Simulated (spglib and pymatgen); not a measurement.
EuSbPt: orthorhombic, a = 7.5988 Å, b = 4.6566 Å, c = 7.9547 Å, α = 90.00°, β = 90.00°, γ = 90.00°.

Compute d for (1 2 -1) and (133) and their interplanar angle.

d(1 2 -1) = 2.144 Å, d(133) = 1.319 Å, angle between normals 45.8°; both lie in the zone [9 -4 1].

Give the spacings of the planes (0 -2 3) and (3 2 -2) and the angle between them.

d(0 -2 3) = 1.750 Å, d(3 2 -2) = 1.574 Å, angle between normals 140.3°; both lie in the zone [-2 9 6].

Compute d for (3 -1 1) and (2 -1 1) and their interplanar angle.

d(3 -1 1) = 2.143 Å, d(2 -1 1) = 2.761 Å, angle between normals 11.2°; both lie in the zone [0 -1 -1].

Coordinates from mp-20923 of the Materials Project (computed, not measured). By spglib and pymatgen, symprec 0.01 Å.
